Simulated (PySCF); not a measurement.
Gas-phase reaction: GeSe + 3 F2 ⇌ SeF4 + GeF2

Computed with PySCF (xtb for GFN2) and rigid-rotor harmonic-oscillator thermochemistry at 1 bar. † marks an energy on the PBE0/def2-TZVP geometry and frequencies; other levels use their own. CCSD(T) freezes the core. All species are closed-shell singlets. Ge, Se: all electrons, no relativistic terms. CCSD(T) isn't extrapolated to the basis-set limit. Warning, point group unlike the PBE0 one: SeF4 (GFN2-xTB).

GFN2-xTB gives ΔH°(298 K) = -1375 kJ.

Q: What do CCSD(T)/def2-TZVPP†, r2SCAN/def2-TZVP†, LDA/def2-TZVP† give?

A: CCSD(T)/def2-TZVPP†: -1406 kJ; r2SCAN/def2-TZVP†: -1467 kJ; LDA/def2-TZVP†: -1527 kJ. For scale, ΔH°(298 K) is -1375 kJ at this level, -1467 kJ at ωB97M-V/def2-TZVP†, and runs from -1527 to -1279 kJ over the 20 levels computed († marks an energy on the PBE0/def2-TZVP geometry).
